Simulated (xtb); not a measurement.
isopropyl alcohol (C3H8O), singlet, from a rough starting geometry; GFN2-xTB in xtb 6.7.1.

Here is a job for xtb.
```
$ xtb mol.xyz --gfn 2 --opt vtight --json

# file mol.xyz
12

O     -0.05299990     1.55865689    -0.18994881
C     -0.06458991     0.33657643     0.32819663
H      0.81824186     1.99809085     0.07480069
H      0.02062158     0.32442175     1.44790554
C     -1.33179240    -0.35932125    -0.10604646
C      1.20963076    -0.49988593    -0.15350903
H     -1.34008726    -0.38566540    -1.25732140
H      1.19079752    -0.55397938    -1.20531898
H     -2.18004664     0.29211524     0.21908019
H      2.11002256    -0.00726789     0.18178988
H     -1.52647541    -1.33163615     0.30208566
H      1.12657371    -1.50681567     0.24484902
```

Output, abridged:

```
   ID    Z sym.   atoms
    1    8 O      1
    2    6 C      2, 5, 6
    3    1 H      3, 4, 7-12

           -------------------------------------------------
          |                Calculation Setup                |
           -------------------------------------------------

           -------------------------------------------------
          |                 G F N 2 - x T B                 |
           -------------------------------------------------

          ...................................................
          :                      SETUP                      :
          :.................................................:
          :  # basis functions                  24          :
          :  # atomic orbitals                  24          :
          :  # shells                           16          :
          :  # electrons                        26          :
          :  max. iterations                   250          :
          :  Hamiltonian                  GFN2-xTB          :
          :  restarted?                      false          :
          :  GBSA solvation                  false          :
          :  PC potential                    false          :
          :  electronic temp.          300.0000000     K    :
          :  accuracy                    1.0000000          :
          :  -> integral cutoff          0.2500000E+02      :
          :  -> integral neglect         0.1000000E-07      :
          :  -> SCF convergence          0.1000000E-05 Eh   :
          :  -> wf. convergence          0.1000000E-03 e    :
          :  Broyden damping             0.4000000          :
          :  net charge                          0          :
          :  unpaired electrons                  0          :
          ...................................................

 iter      E             dE          RMSdq      gap      omega  full diag
   1    -14.6845155 -0.146845E+02  0.328E+00   11.83       0.0  T
   2    -14.7099849 -0.254694E-01  0.187E+00   11.59       1.0  T
   3    -14.7106220 -0.637126E-03  0.767E-01   11.63       1.0  T
   4    -14.7110947 -0.472622E-03  0.173E-01   11.62       1.0  T
   5    -14.7111765 -0.818504E-04  0.696E-02   11.63       1.0  T
   6    -14.7111780 -0.146991E-05  0.110E-02   11.64       2.6  T
   7    -14.7111781 -0.965211E-07  0.471E-03   11.64       6.1  T
   8    -14.7111781 -0.105675E-07  0.131E-03   11.64      22.1  T
   9    -14.7111781 -0.160131E-08  0.242E-04   11.64     119.2  T
  10    -14.7111781 -0.185251E-09  0.105E-04   11.64     274.2  T

   *** convergence criteria satisfied after 10 iterations ***

         :::::::::::::::::::::::::::::::::::::::::::::::::::::
         ::                     SUMMARY                     ::
         :::::::::::::::::::::::::::::::::::::::::::::::::::::
         :: total energy             -14.548195749198 Eh    ::
         :: gradient norm              0.133804053071 Eh/a0 ::
         :: HOMO-LUMO gap             11.639808097886 eV    ::
         ::.................................................::
         :: SCC energy               -14.711174520975 Eh    ::
         :: -> isotropic ES            0.024740762910 Eh    ::
         :: -> anisotropic ES          0.004179276322 Eh    ::
         :: -> anisotropic XC          0.003654826156 Eh    ::
         :: -> dispersion             -0.005003862491 Eh    ::
         :: repulsion energy           0.162978771778 Eh    ::
         :: add. restraining           0.000000000000 Eh    ::
         :: total charge               0.000000000000 e     ::
         :::::::::::::::::::::::::::::::::::::::::::::::::::::

      -----------------------------------------------------------
     |                   =====================                   |
     |                        A N C O P T                        |
     |                   =====================                   |
     |               Approximate Normal Coordinate               |
     |                Rational Function Optimizer                |
      -----------------------------------------------------------
      -----------------------------------------------------------
     |                   =====================                   |
     |                        A N C O P T                        |
     |                   =====================                   |
     |               Approximate Normal Coordinate               |
     |                Rational Function Optimizer                |
      -----------------------------------------------------------

          ...................................................
          :                      SETUP                      :
          :.................................................:
          :   optimization level         verytight          :
          :   max. optcycles                   240          :
          :   ANC micro-cycles                  20          :
          :   degrees of freedom                30          :
          :.................................................:
          :   RF solver                   davidson          :
          :   write xtbopt.log                true          :
          :   linear?                        false          :
          :   energy convergence         0.1000000E-06 Eh   :
          :   grad. convergence          0.2000000E-03 Eh/α :
          :   maxmium RF displ.          1.0000000          :
          :   Hlow (freq-cutoff)         0.1000000E-01      :
          :   Hmax (freq-cutoff)         5.0000000          :
          :   S6 in model hess.         20.0000000          :
          ...................................................

generating ANC from exact Hessian ...
Using Lindh-Hessian (1995)
 Shifting diagonal of input Hessian by    6.4622695955394820E-004
 Lowest  eigenvalues of input Hessian
    0.000000    0.000000    0.000000    0.000000    0.000000    0.000000
[...]
 * total energy  :   -14.5481957 Eh     change       -0.1041833E-10 Eh
 * total energy  :   -14.5591319 Eh     change       -0.1093617E-01 Eh
 * total energy  :   -14.5614686 Eh     change       -0.2336666E-02 Eh
 * total energy  :   -14.5616237 Eh     change       -0.1551384E-03 Eh
 * total energy  :   -14.5616586 Eh     change       -0.3484228E-04 Eh
 * total energy  :   -14.5616646 Eh     change       -0.6029277E-05 Eh
 * total energy  :   -14.5616672 Eh     change       -0.2633559E-05 Eh
 * total energy  :   -14.5616681 Eh     change       -0.8574615E-06 Eh
 * total energy  :   -14.5616685 Eh     change       -0.4051206E-06 Eh
 * total energy  :   -14.5616685 Eh     change       -0.4905686E-07 Eh
   *** GEOMETRY OPTIMIZATION CONVERGED AFTER 10 ITERATIONS ***
[...]
         :: total energy             -14.561668540871 Eh    ::
         :: gradient norm              0.000068513635 Eh/a0 ::
         :: HOMO-LUMO gap             12.391875091901 eV    ::
         ::.................................................::
         :: SCC energy               -14.731086846146 Eh    ::
         :: -> isotropic ES            0.027452305592 Eh    ::
         :: -> anisotropic ES          0.003525599387 Eh    ::
         :: -> anisotropic XC          0.004111241684 Eh    ::
         :: -> dispersion             -0.004954099366 Eh    ::
         :: repulsion energy           0.169418305275 Eh    ::
         :: add. restraining           0.000000000000 Eh    ::
         :: total charge               0.000000000000 e     ::
         :::::::::::::::::::::::::::::::::::::::::::::::::::::

           -------------------------------------------------
          |                Property Printout                |
           -------------------------------------------------

    * Orbital Energies and Occupations

         #    Occupation            Energy/Eh            Energy/eV
      -------------------------------------------------------------
         1        2.0000           -0.6822265             -18.5643
         2        2.0000           -0.6291327             -17.1196
         3        2.0000           -0.6014651             -16.3667
         4        2.0000           -0.5738096             -15.6142
         5        2.0000           -0.5545932             -15.0913
         6        2.0000           -0.5221204             -14.2076
         7        2.0000           -0.5128042             -13.9541
         8        2.0000           -0.4750350             -12.9264
         9        2.0000           -0.4671094             -12.7107
        10        2.0000           -0.4619759             -12.5710
        11        2.0000           -0.4539102             -12.3515
        12        2.0000           -0.4384139             -11.9299
        13        2.0000           -0.4050217             -11.0212 (HOMO)
        14                          0.0503714               1.3707 (LUMO)
        15                          0.1013088               2.7568
        16                          0.1122672               3.0549
        17                          0.1367106               3.7201
        18                          0.1598303               4.3492
        19                          0.1933741               5.2620
        20                          0.2109722               5.7408
        21                          0.2322751               6.3205
        22                          0.2451891               6.6719
        23                          0.2625055               7.1431
        24                          0.2828710               7.6973
      -------------------------------------------------------------
                  HL-Gap            0.4553930 Eh           12.3919 eV
             Fermi-level           -0.1773251 Eh           -4.8253 eV

     #   Z          covCN         q      C6AA      α(0)
     1   8 O        1.656    -0.448    21.812     6.305
     2   6 C        3.722     0.126    18.636     6.165
     3   1 H        0.805     0.283     0.775     1.383
     4   1 H        0.923     0.008     2.920     2.672
     5   6 C        3.754    -0.113    22.720     6.797
     6   6 C        3.752    -0.120    22.859     6.818
     7   1 H        0.925     0.053     2.287     2.365
     8   1 H        0.925     0.049     2.335     2.390
     9   1 H        0.925     0.053     2.282     2.362
    10   1 H        0.925     0.032     2.553     2.499
    11   1 H        0.925     0.038     2.475     2.460
    12   1 H        0.925     0.040     2.453     2.449

 Mol. C6AA /au·bohr⁶  :        920.417681
 Mol. C8AA /au·bohr⁸  :      18644.708170
 Mol. α(0) /au        :         44.664422

Wiberg/Mayer (AO) data.
largest (>0.10) Wiberg bond orders for each atom

 ---------------------------------------------------------------------------
     #   Z sym  total        # sym  WBO       # sym  WBO       # sym  WBO
 ---------------------------------------------------------------------------
     1   8 O    1.954 --     2 C    0.984     3 H    0.903
     2   6 C    3.956 --     5 C    1.006     6 C    1.001     1 O    0.984
                             4 H    0.963
     3   1 H    0.920 --     1 O    0.903
     4   1 H    1.000 --     2 C    0.963
     5   6 C    3.995 --     2 C    1.006    11 H    0.987     7 H    0.985
                             9 H    0.985
     6   6 C    3.996 --     2 C    1.001     8 H    0.986    12 H    0.986
                            10 H    0.986
     7   1 H    0.997 --     5 C    0.985
     8   1 H    0.998 --     6 C    0.986
     9   1 H    0.997 --     5 C    0.985
    10   1 H    0.999 --     6 C    0.986
    11   1 H    0.999 --     5 C    0.987
    12   1 H    0.998 --     6 C    0.986
 ---------------------------------------------------------------------------

Topologies differ in total number of bonds
Writing topology from bond orders to xtbtopo.mol

molecular dipole:
                 x           y           z       tot (Debye)
 q only:        0.339      -0.307       0.158
   full:        0.562      -0.341       0.277       1.814
molecular quadrupole (traceless):
                xx          xy          yy          xz          yz          zz
 q only:        1.310       2.555      -0.778       0.028       0.925      -0.533
  q+dip:        1.291       3.525      -1.625      -0.004       1.593       0.334
   full:        1.489       3.647      -1.262       0.070       1.431      -0.227

optimized geometry written to: xtbopt.xyz

           -------------------------------------------------
          | TOTAL ENERGY              -14.561668540871 Eh   |
          | GRADIENT NORM               0.000068513635 Eh/α |
          | HOMO-LUMO GAP              12.391875091901 eV   |
           -------------------------------------------------
```
